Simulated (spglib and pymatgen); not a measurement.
**Tm2Ga2Fe15 structure problem**

Tm2Ga2Fe15: hexagonal, a = 8.5242 Å, b = 8.5242 Å, c = 8.3306 Å, α = 90.00°, β = 90.00°, γ = 120.00°.

Give the spacings of the planes (331) and (101) and the angle between them.

d(331) = 1.400 Å, d(101) = 5.525 Å, angle between normals 41.4°; both lie in the zone [3 -2 -3].

Give the spacings of the planes (1 2 -1) and (3 0 -2) and the angle between them.

d(1 2 -1) = 2.646 Å, d(3 0 -2) = 2.119 Å, angle between normals 38.9°; both lie in the zone [-4 -1 -6].

Give the spacings of the planes (102) and (221) and the angle between them.

d(102) = 3.628 Å, d(221) = 2.065 Å, angle between normals 51.1°; both lie in the zone [-4 3 2].

Coordinates from mp-1203778 of the Materials Project (computed, not measured). (spglib and pymatgen; tolerance 0.01 Å.)
